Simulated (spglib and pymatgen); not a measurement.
Space group I4/mcm (No. 140); a = 7.9263 Å, b = 7.9263 Å, c = 14.8847 Å, α = 90.00°, β = 90.00°, γ = 90.00°

```csv
atom,site,symmetry,x,y,z
Ca,4c,4/m..,0.0000,0.0000,0.0000
Ca,16l,..m,0.3211,0.1789,0.1437
Ga,4a,422,0.0000,0.0000,0.2500
Ga,8h,m.2m,0.1090,0.3910,0.0000
```

Problem. How many optical modes are there at Γ, of which symmetry, and which show in IR and Raman spectra?

Solution. Point group 4/mmm, 16 atoms in the primitive cell, 48 modes. Γ = 3A1g + 3A2g + 2B1g + 3B2g + 5Eg + 2A1u + 5A2u + 3B1u + B2u + 8Eu. Acoustic: A2u + Eu. IR active: 4A2u + 7Eu. Raman active: 3A1g + 2B1g + 3B2g + 5Eg. Silent: 3A2g + 2A1u + 3B1u + B2u. (Labels as in phonopy's character tables, standard setting.)

Structure: Materials Project mp-1189870, relaxed with DFT. Worked out with spglib and pymatgen to 0.01 Å.
